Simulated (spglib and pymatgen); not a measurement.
**Sm(SiIr)₂: a form to analyse**

A powder of Sm(SiIr)2 is tetragonal.

Simulated powder pattern, Ag Kα, λ = 0.560885 Å (kinematic, ideal powder, no thermal factors, no anomalous dispersion; the 18 strongest lines at most, above 1 %, up to 2θ = 30°):

| 2θ (°) | I/Imax (%) |
|---|---|
| 9.84 | 29 |
| 10.15 | 29 |
| 10.95 | 12 |
| 11.43 | 74 |
| 12.53 | 66 |
| 12.77 | 100 |
| 15.51 | 74 |
| 17.13 | 28 |
| 18.19 | 27 |
| 18.40 | 24 |
| 18.57 | 13 |
| 19.99 | 37 |
| 22.01 | 28 |
| 22.64 | 18 |
| 23.99 | 24 |
| 24.86 | 19 |
| 25.52 | 29 |
| 28.02 | 14 |

Problem. What lattice and cell parameters give these lines?

Solution. Centring P, a = b = 4.156 Å, c = 9.812 Å, α = β = γ = 90.00°. Lines: 9.84° (003), 10.15° (102), 10.95° (110), 11.43° (111), 12.53° (103), 12.77° (112), 15.51° (200), 17.13° (114), 18.19° (105), 18.40° (203), 18.57° (212), 19.99° (213), 22.01° (220), 22.64° (116), 23.99° (215), 24.86° (311), 25.52° (312), 28.02° (314). The structure behind the pattern has space group P4/nmm, origin choice 1 (No. 129); the lines alone need not fix it.

The structure is the DFT-relaxed one (GGA, GGA+U or r2SCAN) of Materials Project entry mp-1087538. Analysis: spglib and pymatgen, 0.01 Å.
